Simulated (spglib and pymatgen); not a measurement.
K$_{2}$SnHgSe$_{4}$: tetragonal, a = 8.2377 Å, b = 8.2377 Å, c = 7.1385 Å, α = 90.00°, β = 90.00°, γ = 90.00°.

**Question.** Compute d for (120) and (3 -1 1) and their interplanar angle.

**Answer.** d(120) = 3.684 Å, d(3 -1 1) = 2.447 Å, angle between normals 82.4°; both lie in the zone [2 -1 -7].

**Question.** Give the spacings of the planes (-1 3 3) and (3 3 -2) and the angle between them.

**Answer.** d(-1 3 3) = 1.757 Å, d(3 3 -2) = 1.706 Å, angle between normals 95.0°; both lie in the zone [-15 7 -12].

**Question.** Compute d for (2 -2 3) and (-2 1 1) and their interplanar angle.

**Answer.** d(2 -2 3) = 1.843 Å, d(-2 1 1) = 3.274 Å, angle between normals 100.3°; both lie in the zone [-5 -8 -2].

Coordinates from mp-568968 of the Materials Project (computed, not measured). By spglib and pymatgen, symprec 0.01 Å.
